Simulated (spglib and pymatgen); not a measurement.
Ta3Au structure problem

```
CELL_PARAMETERS angstrom
      5.21499     0.00000     0.00000
      0.00000     5.21499     0.00000
      0.00000     0.00000     5.21499
ATOMIC_POSITIONS crystal
  Ta 0.50000 0.25000 0.00000
  Ta 0.50000 0.75000 0.00000
  Ta 0.25000 0.00000 0.50000
  Ta 0.75000 0.00000 0.50000
  Ta 0.00000 0.50000 0.25000
  Ta 0.00000 0.50000 0.75000
  Au 0.00000 0.00000 0.00000
  Au 0.50000 0.50000 0.50000
```

Question: Give the reciprocal lattice vectors (with 2π) and the volume of the Brillouin zone.

Answer: rows in 1/Å:
```
1.2048  0.0000  0.0000
0.0000  1.2048  0.0000
0.0000  0.0000  1.2048
```

Zone volume 1.749 Å⁻³.

Question: Reduce the Γ-centred 8×8×8 Monkhorst–Pack mesh by symmetry and time reversal: how many points are left?

Answer: 35 of 512.

The structure is the DFT-relaxed one (GGA, GGA+U or r2SCAN) of Materials Project entry mp-569249. By spglib and pymatgen, symprec 0.01 Å.
